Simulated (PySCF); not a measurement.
Gas-phase reaction: 6 LiH + 2 N → 3 Li2 + 2 NH3

Method: PySCF energies plus ideal-gas RRHO corrections (1 bar). Table values come from the NASA 1993 polynomials. After a fit of one offset per element over all species, the range-separated, M06-2X, PBE0/def2-QZVP and CCSD(T)/def2-TZVPP enthalpies, where run, lie to one side of the table for Li2 (-29 kJ/mol): a fault of the table's entry, another state or a shared error of the levels is possible; this was not checked at source. † marks an energy on the PBE0/def2-TZVP geometry and frequencies; other levels use their own. MP2 and CCSD(T) freeze the core. Open shells (unrestricted): N (multiplicity 4); the rest are closed-shell singlets. For Li the outer core is correlated in a valence basis, which is rough. MP2 isn't extrapolated to the basis-set limit; its ΔH°(298 K) is -1145.1 kJ in def2-SVP and -1220.9 kJ in def2-TZVPP. CCSD(T) isn't extrapolated to the basis-set limit; its ΔH°(298 K) is -1144.0 kJ in def2-SVP and -1183.0 kJ in def2-TZVPP. The harmonic model lacks anharmonicity and excited electronic states, which grow with temperature; levels with a mode under 35 cm⁻¹ are left out. The table's entry may be an old estimate for LiH, Li2 (not checked at source).

ΔH° and ΔS° at 298 K: table -1233 kJ, -355 J/K; CCSD(T)/def2-SVP† -1144 kJ, -354 J/K; MP2/def2-SVP† -1145 kJ, -354 J/K; PBE/def2-SVP -1269 kJ, -352 J/K.

Question: With the heat capacities included, give log10 K at 1000, 1200, 1400, 1800, 2500 K for each.

Answer: 
```tsv
T (K)	table	CCSD(T)/def2-SVP†	MP2/def2-SVP†	PBE/def2-SVP
1000	44.9	40.2	40.3	46.9
1200	33.9	30.0	30.1	35.6
1400	26.0	22.7	22.7	27.5
1800	15.4	12.9	12.9	16.6
2500	5.0	3.2	3.2	6.0
```
Ten kJ in ΔG° is worth 0.52 decades in K at 1000 K and 0.21 at 2500 K. Holding ΔH° and ΔS° at their 298 K values would give 7.2 (table), 5.4 (CCSD(T)/def2-SVP†), 5.4 (MP2/def2-SVP†) at 2500 K.
